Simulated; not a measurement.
Unnamed-code run on FeSi (R3, 8 atoms in the cell): self-consistent single point.

Computed with PBE (plane waves, PAW; the unnamed code).

The change in words: lattice scaled by 0.98; kpoints.mp_grid.grid: 6 6 6 → 12 12 12. Reference geometry:
```
CELL_PARAMETERS angstrom
      4.46755     0.00000     0.00000
      0.00000     4.46755     0.00000
      0.00000     0.00000     4.46755
ATOMIC_POSITIONS crystal
  Fe 0.86300 0.63700 0.36300
  Fe 0.36300 0.86300 0.63700
  Fe 0.14346 0.14346 0.14346
  Fe 0.63700 0.36300 0.86300
  Si 0.15700 0.34300 0.65700
  Si 0.65700 0.15700 0.34300
  Si 0.84300 0.84300 0.84300
  Si 0.34300 0.65700 0.15700
```

Reference input (self-consistent single point, DFT, PBE, plane waves, default PAW files): basis.ecutwfc = 30.9 Ry; kpoints.mp_grid.grid = 6 6 6; hamiltonian.xc = pbe; hamiltonian.pseudopotentials = {kind: paw} (the program's default PAW files); scf.occupations.method = fermi_dirac; scf.occupations.width = 0.0037 Ry. This run's input differs from it in these lines:

Input for the unnamed code:
```diff
@@ -2,14 +2,14 @@
   lattice:
-    - [4.467550, 0.000000, 0.000000]
-    - [0.000000, 4.467550, 0.000000]
-    - [0.000000, 0.000000, 4.467550]
+    - [4.378199, 0.000000, 0.000000]
+    - [0.000000, 4.378199, 0.000000]
+    - [0.000000, 0.000000, 4.378199]
   atoms:
-    - { symbol: Fe, position_ang: [3.855496, 2.845829, 1.621721] }
-    - { symbol: Fe, position_ang: [1.621721, 3.855496, 2.845829] }
-    - { symbol: Fe, position_ang: [0.640924, 0.640924, 0.640924] }
-    - { symbol: Fe, position_ang: [2.845829, 1.621721, 3.855496] }
-    - { symbol: Si, position_ang: [0.701405, 1.532370, 2.935180] }
-    - { symbol: Si, position_ang: [2.935180, 0.701405, 1.532370] }
-    - { symbol: Si, position_ang: [3.766145, 3.766145, 3.766145] }
-    - { symbol: Si, position_ang: [1.532370, 2.935180, 0.701405] }
+    - { symbol: Fe, position_ang: [3.778386, 2.788913, 1.589286] }
+    - { symbol: Fe, position_ang: [1.589286, 3.778386, 2.788913] }
+    - { symbol: Fe, position_ang: [0.628105, 0.628105, 0.628105] }
+    - { symbol: Fe, position_ang: [2.788913, 1.589286, 3.778386] }
+    - { symbol: Si, position_ang: [0.687377, 1.501722, 2.876477] }
+    - { symbol: Si, position_ang: [2.876477, 0.687377, 1.501722] }
+    - { symbol: Si, position_ang: [3.690822, 3.690822, 3.690822] }
+    - { symbol: Si, position_ang: [1.501722, 2.876477, 0.687377] }
 basis:
@@ -18,3 +18,3 @@
   mp_grid:
-    grid: [6, 6, 6]
+    grid: [12, 12, 12]
 hamiltonian:
```

Output (repeated stretches shortened):

```
SCF iter   1: F=—  HF=-20469.139051 eV  |F-HF|=—  |Δ(HF+E_count)|=         —  Δρ=1.32e-2  dr2=4.29e-2  ethr=1.77e-3  ⟨swp⟩=6.4  Hψ=54435  notcnv=0  defer=24
all-band conjugate gradients solve this SCF's bands
preconditioner: auto → Resta (q_TF=auto, 2.707 Å⁻¹)
SCF iter   2: F=—  HF=-20469.121364 eV  |F-HF|=—  |Δ(HF+E_count)|=   1.77e-2  Δρ=5.23e-3  dr2=9.58e-3  ethr=5.36e-5  ⟨swp⟩=2.0  Hψ=19045  notcnv=0  defer=316
   [... lines left out ...]
SCF iter   4: F=—  HF=-20469.118572 eV  |F-HF|=—  |Δ(HF+E_count)|=   7.90e-5  Δρ=3.98e-4  dr2=1.19e-4  ethr=6.67e-7  ⟨swp⟩=2.4  Hψ=22167  notcnv=0  defer=316
SCF iter   5: F=—  HF=-20469.118548 eV  |F-HF|=—  |Δ(HF+E_count)|=   2.38e-5  Δρ=6.00e-5  dr2=2.47e-6  ethr=1.48e-7  ⟨swp⟩=2.0  Hψ=19624  notcnv=0  defer=316
SCF iter   6: F=—  HF=-20469.118574 eV  |F-HF|=—  |Δ(HF+E_count)|=   2.58e-5  Δρ=1.64e-5  dr2=1.57e-7  ethr=3.08e-9  ⟨swp⟩=2.0  Hψ=19746  notcnv=0  defer=316
SCF iter   7: F=-20469.118574 eV  HF=-20469.118574 eV  |F-HF|=1.19e-8  |Δ(HF+E_count)|=   2.06e-8  Δρ=6.30e-6  dr2=1.50e-8  ethr=1.25e-10  ⟨swp⟩=8.1  Hψ=59320  notcnv=0
SCF 1 converged in 7 iterations: F = -20469.118574 eV  dr2 = 1.50e-8
Free energy (F): -20469.118574 eV
Internal energy: -20469.081616 eV  (E = F + TS)
E sigma→0 (E₀):  -20469.100095 eV
Entropy (-TS):   -0.036958 eV (-4.620 meV/atom)
Fermi energy:    17.718193 eV
--- Forces (eV/Å), atoms counted from 1 ---
  atom   1  Fe    -0.08092235     0.24364175    -0.05632575
  atom   2  Fe    -0.05632575    -0.08092235     0.24364175
  atom   3  Fe    -0.42621139    -0.42621139    -0.42621139
  atom   4  Fe     0.24364175    -0.05632575    -0.08092235
  atom   5  Si     0.13303593    -0.10902288     0.22540969
  atom   6  Si     0.22540969     0.13303593    -0.10902288
  atom   7  Si     0.07039269     0.07039269     0.07039269
  atom   8  Si    -0.10902288     0.22540969     0.13303593
--- Stress (GPa, compression-positive) ---
       11.484053      -0.269916      -0.269921
       -0.269921      11.484053      -0.269916
       -0.269916      -0.269921      11.484053
  P = ⅓ Tr σ = 11.4841 GPa (114.841 kbar)
  The stress holds the Pulay correction. Without it, at fixed plane waves, as pw.x and ABINIT print it: P = 11.4089 GPa
```

The run converged in 7 iterations. Against the reference run the free energy rises by 14.6 meV/atom, the pressure goes from -3.50 to 11.48 GPa and the largest force goes from 0.807 to 0.738 eV/Å.

The starting cell has typed, rounded lattice constants, without a prior relaxation at this level. Its lattice was rescaled by up to half a per cent. One atom was moved a little off its site on purpose. For this run, on top of that: lattice scaled by 0.98. Spin polarisation is off. With a pressure of about 11 GPa the cell is away from its equilibrium volume at this level. The unnamed code's pressure includes its estimate of the finite-basis (Pulay) stress.

Cost on one core of a shared machine: roughly 90 s.
